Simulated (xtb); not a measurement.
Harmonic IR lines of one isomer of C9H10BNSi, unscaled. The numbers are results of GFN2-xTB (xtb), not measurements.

```
wavenumber (cm⁻¹)  relative intensity
-----------------  ------------------
545                               7.0
550                               5.8
647                               3.6
727                               4.6
780                               100
785                                23
817                                27
839                               6.2
1211                              7.6
1247                              7.6
1341                              3.7
1398                              5.2
1469                              3.4
1539                              5.9
1553                               14
2234                               91
2303                               35
2637                               25
2677                               20
3040                              5.2
3076                              3.6
3088                              9.8
3104                              3.2
```

**Question.** Identify which structure gives these lines.
(A) `Bc1cc2ccccc2nc1[SiH3]`
(B) `Bc1cc([SiH3])c2cccnc2c1`
(C) `Bc1ccc([SiH3])c2ncccc12`
(D) `Bc1cc([SiH3])c2ncccc2c1`

**Answer.** A, `Bc1cc2ccccc2nc1[SiH3]`
